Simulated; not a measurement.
Some atoms of an NVE trajectory of Ge (diamond structure), cell Ge64, with the crystal as the starting point, held near 7 GPa [in the run: it stayed crystalline; mean temperature 280 K (target 300 K); density 5.52 g/cm³, volume -3 % from the start crystal's]; time step 3.0 fs, velocity Verlet. Method: PBE (plane waves, PAW). On the run's last frame a denser k-mesh moved the forces by 0.053 eV/Å rms, the static pressure by -0.27 GPa and the free energy by -140 meV/atom, which is about how far such values are converged.

| atom | mass (u) | x y z (Å) | v (Å/fs) | F (eV/Å) |
|---|---|---|---|---|
| Ge16 | 72.630 | 4.06571 1.30878 6.91088 | 0.000384 -0.000097 0.001852 | 1.4665 -0.2861 -0.0255 |
| Ge17 | 72.630 | -0.07340 5.43955 2.76757 | 0.002596 -0.000267 -0.002456 | 0.0405 -0.3676 -0.1281 |
| Ge31 | 72.630 | 2.76058 8.32807 8.34388 | 0.000662 -0.003437 -0.003751 | -0.3095 0.8333 -0.4003 |
| Ge40 | 72.630 | 9.84679 1.33163 1.33619 | 0.000746 0.003810 -0.000885 | -1.0514 -0.2819 -0.2147 |

Give their positions one step later.

x' = x + vΔt + FΔt²/(2m), with 1 eV/(Å·u) = 0.0096485 Å/fs².
```csv
atom,x' y' z' (Å)
Ge16,4.06774 1.30832 6.91642
Ge17,-0.06559 5.43852 2.76013
Ge31,2.76238 8.31825 8.33239
Ge40,9.84840 1.34289 1.33341
```
